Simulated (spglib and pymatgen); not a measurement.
## CaYb2O4: one structure

Space group Pnma (No. 62); a = 9.1665 Å, b = 3.4350 Å, c = 11.8838 Å, α = 90.00°, β = 90.00°, γ = 90.00°

| atom | site | symmetry | x | y | z |
|---|---|---|---|---|---|
| Ca | 4c | .m. | 0.2589 | 0.2500 | 0.3402 |
| Yb | 4c | .m. | 0.0996 | 0.2500 | 0.1032 |
| Yb | 4c | .m. | 0.0679 | 0.2500 | 0.6111 |
| O | 4c | .m. | 0.0817 | 0.2500 | 0.9106 |
| O | 4c | .m. | 0.0026 | 0.2500 | 0.2811 |
| O | 4c | .m. | 0.1573 | 0.7500 | 0.4881 |
| O | 4c | .m. | 0.2161 | 0.7500 | 0.1979 |

Treat the ions as point charges Ca +2, Yb +3, O -2: what are the Madelung potentials and the lattice sum per formula unit?

Ewald energy -195.35 eV per CaYb2O4 (-18848 kJ/mol). Potentials: Ca (4c) -22.83 V, Yb (4c at 0.100, 0.250, 0.103) -30.25 V, Yb (4c at 0.068, 0.250, 0.611) -28.91 V, O (4c at 0.082, 0.250, 0.911) 20.03 V, O (4c at 0.003, 0.250, 0.281) 20.38 V, O (4c at 0.157, 0.750, 0.488) 22.38 V, O (4c at 0.216, 0.750, 0.198) 20.99 V (zero of potential: the cell average). This is the point-charge term alone, without repulsion, polarisation or covalency.

Structure: Materials Project mp-22161, relaxed with DFT. (spglib and pymatgen; tolerance 0.01 Å.)
